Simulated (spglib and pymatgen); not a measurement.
Input:

```cif
data_C4I15La10
_chemical_formula_sum 'La10 C4 I15'
_space_group_name_H-M_alt 'P 1'
_space_group_IT_number 1
_cell_length_a 9.89830
_cell_length_b 10.83136
_cell_length_c 11.90596
_cell_angle_alpha 93.688
_cell_angle_beta 114.413
_cell_angle_gamma 109.311
loop_
_space_group_symop_operation_xyz
  'x, y, z'
loop_
_atom_site_label
_atom_site_type_symbol
_atom_site_fract_x
_atom_site_fract_y
_atom_site_fract_z
_atom_site_occupancy
La1 La 0.59860 0.54060 0.34320 1
La2 La 0.40140 0.45940 0.65680 1
La3 La 0.34320 0.74610 0.16560 1
La4 La 0.65680 0.25390 0.83440 1
La5 La 0.77970 0.88550 0.25890 1
La6 La 0.22030 0.11450 0.74110 1
La7 La 0.52850 0.18780 0.10390 1
La8 La 0.47150 0.81220 0.89610 1
La9 La 0.70570 0.56740 0.04450 1
La10 La 0.29430 0.43260 0.95550 1
C1 C 0.48170 0.29970 0.93670 1
C2 C 0.51830 0.70030 0.06330 1
C3 C 0.45210 0.36120 0.83300 1
C4 C 0.54790 0.63880 0.16700 1
I1 I 0.20610 0.90580 0.93700 1
I2 I 0.79390 0.09420 0.06300 1
I3 I 0.10300 0.18670 0.46440 1
I4 I 0.89700 0.81330 0.53560 1
I5 I 0.14790 0.55460 0.70220 1
I6 I 0.85210 0.44540 0.29780 1
I7 I 0.40560 0.96770 0.64550 1
I8 I 0.59440 0.03230 0.35450 1
I9 I 0.71680 0.73400 0.82150 1
I10 I 0.28320 0.26600 0.17850 1
I11 I 0.35870 0.63050 0.41540 1
I12 I 0.64130 0.36950 0.58460 1
I13 I 0.05790 0.83360 0.22210 1
I14 I 0.94210 0.16640 0.77790 1
I15 I 0.00000 0.50000 0.00000 1
```

Task: Find the space group, the conventional cell and the occupied Wyckoff positions.

Result: Triclinic, point group -1, Pearson symbol aP29; the primitive cell holds 29 atoms. Sites, in one of the equivalent choices of origin:

Space group P-1 (No. 2); a = 9.898 Å, b = 10.831 Å, c = 11.906 Å, α = 93.69°, β = 114.41°, γ = 109.31°

| atom | site | symmetry | x | y | z |
|---|---|---|---|---|---|
| La | 2i | 1 | 0.5986 | 0.5406 | 0.3432 |
| La | 2i | 1 | 0.3432 | 0.7461 | 0.1656 |
| La | 2i | 1 | 0.2203 | 0.1145 | 0.7411 |
| La | 2i | 1 | 0.5285 | 0.1878 | 0.1039 |
| La | 2i | 1 | 0.7057 | 0.5674 | 0.0445 |
| C | 2i | 1 | 0.5183 | 0.7003 | 0.0633 |
| C | 2i | 1 | 0.5479 | 0.6388 | 0.1670 |
| I | 2i | 1 | 0.7939 | 0.0942 | 0.0630 |
| I | 2i | 1 | 0.1030 | 0.1867 | 0.4644 |
| I | 2i | 1 | 0.1479 | 0.5546 | 0.7022 |
| I | 2i | 1 | 0.5944 | 0.0323 | 0.3545 |
| I | 2i | 1 | 0.2832 | 0.2660 | 0.1785 |
| I | 2i | 1 | 0.3587 | 0.6305 | 0.4154 |
| I | 2i | 1 | 0.0579 | 0.8336 | 0.2221 |
| I | 1c | -1 | 0.0000 | 0.5000 | 0.0000 |

The structure is the DFT-relaxed one (GGA, GGA+U or r2SCAN) of Materials Project entry mp-567775. By spglib and pymatgen, symprec 0.01 Å.
